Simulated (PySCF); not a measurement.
Gas-phase reaction: 3 AlH3 + 2 C3H8 ⇌ 3 AlH(CH3)2 + 4 H

Method: PySCF energies plus ideal-gas RRHO corrections (1 bar). † marks an energy on the PBE0/def2-TZVP geometry and frequencies; other levels use their own. CCSD(T) freezes the core. 6-31G* has spherical d functions here. Open shells (unrestricted): H (multiplicity 2); the rest are closed-shell singlets. B3LYP is the form with VWN-RPA correlation. AlH3, AlH(CH3)2: computed as isolated molecules; such fragments, hydroxides, amides, oligomers or adducts are transient or little studied in the gas. CCSD(T) isn't extrapolated to the basis-set limit.

B3LYP/6-31G* gives ΔH°(298 K) = 768 kJ.

Question: What do CCSD(T)/def2-SVP†, PBE0/def2-TZVP, HF/def2-TZVP† give?

Answer: CCSD(T)/def2-SVP†: 737 kJ; PBE0/def2-TZVP: 667 kJ; HF/def2-TZVP†: 577 kJ. For scale, ΔH°(298 K) is 768 kJ at this level, 693 kJ at ωB97M-V/def2-TZVP†, and runs from 577 to 768 kJ over the 19 levels computed († marks an energy on the PBE0/def2-TZVP geometry).
